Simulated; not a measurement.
A set of cells, compared by their volume per atom.

Cell A: Si (Pm-3n), 46 atoms in the cell; this is a structure built by hand that this text hasn't matched to a measured one, k-point mesh 4×4×4 on the run's own vectors.
```yaml
crystal:
  lattice:
    - [10.23089, 0.00000, 0.00000]
    - [0.00000, 10.23089, 0.00000]
    - [0.00000, 0.00000, 10.23089]
  atoms:
    - { symbol: Si, position: [0.25000, 0.00000, 0.50000] }
    - { symbol: Si, position: [0.75000, 0.00000, 0.50000] }
    - { symbol: Si, position: [0.50000, 0.25000, 0.00000] }
    - { symbol: Si, position: [0.50000, 0.75000, 0.00000] }
    - { symbol: Si, position: [0.00000, 0.50000, 0.25000] }
    - { symbol: Si, position: [0.00000, 0.50000, 0.75000] }
    - { symbol: Si, position: [0.18368, 0.18368, 0.18368] }
    - { symbol: Si, position: [0.81632, 0.81632, 0.18368] }
    - { symbol: Si, position: [0.81632, 0.18368, 0.81632] }
    - { symbol: Si, position: [0.18368, 0.81632, 0.81632] }
    - { symbol: Si, position: [0.68368, 0.68368, 0.31632] }
    - { symbol: Si, position: [0.31632, 0.31632, 0.31632] }
    - { symbol: Si, position: [0.68368, 0.31632, 0.68368] }
    - { symbol: Si, position: [0.31632, 0.68368, 0.68368] }
    - { symbol: Si, position: [0.81632, 0.81632, 0.81632] }
    - { symbol: Si, position: [0.18368, 0.18368, 0.81632] }
    - { symbol: Si, position: [0.18368, 0.81632, 0.18368] }
    - { symbol: Si, position: [0.81632, 0.18368, 0.18368] }
    - { symbol: Si, position: [0.31632, 0.31632, 0.68368] }
    - { symbol: Si, position: [0.68368, 0.68368, 0.68368] }
    - { symbol: Si, position: [0.31632, 0.68368, 0.31632] }
    - { symbol: Si, position: [0.68368, 0.31632, 0.31632] }
    - { symbol: Si, position: [0.00000, 0.30783, 0.11719] }
    - { symbol: Si, position: [0.00000, 0.69217, 0.11719] }
    - { symbol: Si, position: [0.00000, 0.30783, 0.88281] }
    - { symbol: Si, position: [0.00000, 0.69217, 0.88281] }
    - { symbol: Si, position: [0.11719, 0.00000, 0.30783] }
    - { symbol: Si, position: [0.11719, 0.00000, 0.69217] }
    - { symbol: Si, position: [0.88281, 0.00000, 0.30783] }
    - { symbol: Si, position: [0.88281, 0.00000, 0.69217] }
    - { symbol: Si, position: [0.30783, 0.11719, 0.00000] }
    - { symbol: Si, position: [0.69217, 0.11719, 0.00000] }
    - { symbol: Si, position: [0.30783, 0.88281, 0.00000] }
    - { symbol: Si, position: [0.69217, 0.88281, 0.00000] }
    - { symbol: Si, position: [0.80783, 0.50000, 0.38281] }
    - { symbol: Si, position: [0.19217, 0.50000, 0.38281] }
    - { symbol: Si, position: [0.80783, 0.50000, 0.61719] }
    - { symbol: Si, position: [0.19217, 0.50000, 0.61719] }
    - { symbol: Si, position: [0.50000, 0.61719, 0.19217] }
    - { symbol: Si, position: [0.50000, 0.61719, 0.80783] }
    - { symbol: Si, position: [0.50000, 0.38281, 0.19217] }
    - { symbol: Si, position: [0.50000, 0.38281, 0.80783] }
    - { symbol: Si, position: [0.61719, 0.80783, 0.50000] }
    - { symbol: Si, position: [0.61719, 0.19217, 0.50000] }
    - { symbol: Si, position: [0.38281, 0.80783, 0.50000] }
    - { symbol: Si, position: [0.38281, 0.19217, 0.50000] }
```

Cell B: Si (I-43m), 23 atoms in the cell; this is a structure built by hand that this text hasn't matched to a measured one, k-point mesh 5×5×5 on the run's own vectors.
```
CELL_PARAMETERS angstrom
     -5.05236     5.05236     5.05236
      5.05236    -5.05236     5.05236
      5.05236     5.05236    -5.05236
ATOMIC_POSITIONS crystal
  Si 0.00000 0.00000 0.72863
  Si 0.55855 0.00000 0.72757
  Si 0.00000 0.55855 0.72757
  Si 0.27243 0.27243 0.83098
  Si 0.72863 0.00000 0.00000
  Si 0.72757 0.00000 0.55855
  Si 0.72757 0.55855 0.00000
  Si 0.83098 0.27243 0.27243
  Si 0.00000 0.72863 0.00000
  Si 0.55855 0.72757 0.00000
  Si 0.00000 0.72757 0.55855
  Si 0.27243 0.83098 0.27243
  Si 0.00000 0.00000 0.00000
  Si 0.27137 0.27137 0.27137
  Si 0.25000 0.75000 0.50000
  Si 0.50000 0.25000 0.75000
  Si 0.75000 0.50000 0.25000
  Si 0.50000 0.75000 0.25000
  Si 0.75000 0.25000 0.50000
  Si 0.25000 0.50000 0.75000
  Si 0.44145 0.16902 0.44145
  Si 0.44145 0.44145 0.16902
  Si 0.16902 0.44145 0.44145
```

Plane-wave PAW calculations with the program, its PAW set soft_1. Each column's cells are at rest at that level. Cells are local rest points, mostly with their start's symmetry. Larger cells are relaxed from a start prepared with the learned potential CHGNet, on a coarser mesh till forces fall under 0.03 eV/Å, which some starts already meet. The meshes named are those of the closing points.

Values (Å³):

```csv
system,PBE,r2SCAN (own geometry)
A,23.28,22.99
B,22.43,22.14
```

With PBE the value of A exceeds that of B by 0.85 Å³. With r2SCAN (own geometry) the value of A exceeds that of B by 0.85 Å³.
